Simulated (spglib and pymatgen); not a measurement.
LaNi3 in R-3m

```cif
data_La9Ni27
_chemical_formula_sum 'La9 Ni27'
_space_group_name_H-M_alt 'R-3m :H'
_space_group_IT_number 166
_space_group_name_Hall '-R 3 2"'
_cell_length_a 5.00343
_cell_length_b 5.00343
_cell_length_c 24.86885
_cell_angle_alpha 90.000
_cell_angle_beta 90.000
_cell_angle_gamma 120.000
loop_
_atom_site_label
_atom_site_type_symbol
_atom_site_symmetry_multiplicity
_atom_site_Wyckoff_symbol
_atom_site_fract_x
_atom_site_fract_y
_atom_site_fract_z
_atom_site_occupancy
La1 La 6 c 0.00000 0.00000 0.13789 1
La2 La 3 a 0.00000 0.00000 0.00000 1
Ni1 Ni 18 h 0.00224 0.50112 0.08043 1
Ni2 Ni 3 b 0.00000 0.00000 0.50000 1
Ni3 Ni 6 c 0.00000 0.00000 0.33212 1
```

**Question.** Describe the stacking of atomic layers parallel to (110) and the surface mesh of an ideal cut.

**Answer.** Surface mesh 8.666 Å × 8.779 Å, angle 109.2°, area 71.84 Å². The stacking repeats (up to a lateral shift) every 2.502 Å. Layers (atoms within 0.1 Å grouped), per mesh:

| layer | height (Å) | atoms | gap to next (Å) |
|---|---|---|---|
| 1 | 0.00 | Ni5 La3 | 1.25 |
| 2 | 1.25 | Ni4 | 1.25 |

Coordinates from mp-2764 of the Materials Project (computed, not measured). (spglib and pymatgen; tolerance 0.01 Å.)
